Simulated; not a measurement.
Molecule: C$_{2}$H$_{5}$Br$_{2}$Si (charge -1, singlet). It need not be the lowest isomer of its formula. Whether it binds its extra electron was not tested at this geometry. 
Coordinates optimised at B3LYP-D3(BJ)/def2-TZVP:
```xyz
10

Si    -0.2794    -0.8793     0.0830
C     -1.7621    -1.7621     0.1933
C      1.3277    -1.8538     0.1214
Br     0.3716     0.8484     1.7097
Br    -0.1962     0.4080    -1.8351
H     -2.7060    -1.2925    -0.0625
H     -1.8361    -2.5088     0.9826
H      1.3735    -2.5269    -0.7363
H      1.3549    -2.4495     1.0378
H      2.1926    -1.1915     0.1156
```
Charge -1, spin multiplicity 1.

Basis-set convergence of Hartree-Fock and CCSD(T) correlation energies (hartree) with the program. Correlated levels leave the core frozen unless marked. No spin-orbit coupling. Frozen are the shells of the preceding noble gas and the d and f shells that filled before the atom's block. Non-relativistic.

```tsv
basis	functions	E(HF)	E(corr, CCSD(T))
def2-SVPD	186	-5511.74875	-0.74746
def2-TZVPPD	321	…	…
```

Problem. Fill in the missing entries.

Solution. 
- def2-TZVPPD, E(HF): -5512.56275
- def2-TZVPPD, E(corr, CCSD(T)): -0.90640
